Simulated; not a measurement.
Consider the strain energy of CdO, cell A over cell B. The value is E(A) − E(B), in meV per atom.

A: CdO (wurtzite, P6₃mc), 4 atoms in the cell, strained: lattice held at the given values; this is a cell whose start was taken from, or built on, an entry of a structure database, and that this text hasn't matched to a measured one, k-point mesh 9×9×5 on the run's own vectors.
```
CdO
1.0
    3.78965     0.00000     0.00000
   -1.89482     3.28193     0.00000
    0.00000     0.00000     5.61392
Cd O
2 2
Direct
  0.66667   0.33333   0.49026
  0.33333   0.66667   0.99026
  0.66667   0.33333   0.89464
  0.33333   0.66667   0.39464
```

B: CdO (wurtzite, P6₃mc), 4 atoms in the cell, strained: lattice held at the given values; this is a cell whose start was taken from, or built on, an entry of a structure database, and that this text hasn't matched to a measured one, k-point mesh 9×9×5 on the run's own vectors.
```
CdO
1.0
    3.64389     0.00000     0.00000
   -1.82194     3.15570     0.00000
    0.00000     0.00000     5.72849
Cd O
2 2
Direct
  0.66667   0.33333   0.49866
  0.33333   0.66667   0.99866
  0.66667   0.33333   0.88624
  0.33333   0.66667   0.38624
```

Computed with an electronic-structure code (plane waves, PAW), the program's default PAW set, cutoff 420 eV. The structures are at rest with PBE, within the held lattices; other levels are single points on them. HSE06 runs on coarser k-point meshes, mended by the PBE difference between the two meshes. Neutral cells; Fermi-Dirac smearing of at most 0.05 eV in the solids, energies taken to zero width. The lattices are those relaxed with PBE or held as stated, so at other levels the solids can be strained, which adds to the spread. A dispersion term (D3(BJ), or D4 for r2SCAN) was computed beside these levels and is taken off wherever the name lacks it. The PAW files were made for PBE and serve at the other functionals too. Space groups of crystals are read within 0.01 Å. No zero-point or thermal terms.

Levels: PBE, PBE+D3(BJ), LDA, PBEsol, RPBE, HSE06.

Problem. Do the levels agree on which is lower?

Solution. CdO (wurtzite, P6₃mc) (B): PBE (9), PBE+D3(BJ) (22), LDA (64), PBEsol (38), HSE06 (32); CdO (wurtzite, P6₃mc) (A): RPBE (-13) (values in meV/atom; within 4 meV/atom of zero counts as too close to call). The levels shown span 77 meV/atom, from RPBE (-13) to LDA (64). They disagree on the sign.

The program is a quantum-chemistry and plane-wave code.
